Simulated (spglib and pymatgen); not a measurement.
# KPb$_{2}$ structure problem

KPb$_{2}$: hexagonal, a = 6.7811 Å, b = 6.7811 Å, c = 10.5701 Å, α = 90.00°, β = 90.00°, γ = 120.00°.

### Question
Give the spacings of the planes (121) and (213) and the angle between them.

### Answer
d(121) = 2.172 Å, d(213) = 1.878 Å, angle between normals 28.5°; both lie in the zone [5 -1 -3].

### Question
Compute d for (1 -2 1) and (-1 -1 2) and their interplanar angle.

### Answer
d(1 -2 1) = 3.229 Å, d(-1 -1 2) = 2.854 Å, angle between normals 55.6°; both lie in the zone [-1 -1 -1].

### Question
Give the spacings of the planes (-1 2 3) and (2 3 -1) and the angle between them.

### Answer
d(-1 2 3) = 2.443 Å, d(2 3 -1) = 1.336 Å, angle between normals 70.2°; both lie in the zone [-11 5 -7].

Coordinates from mp-21170 of the Materials Project (computed, not measured). By spglib and pymatgen, symprec 0.01 Å.
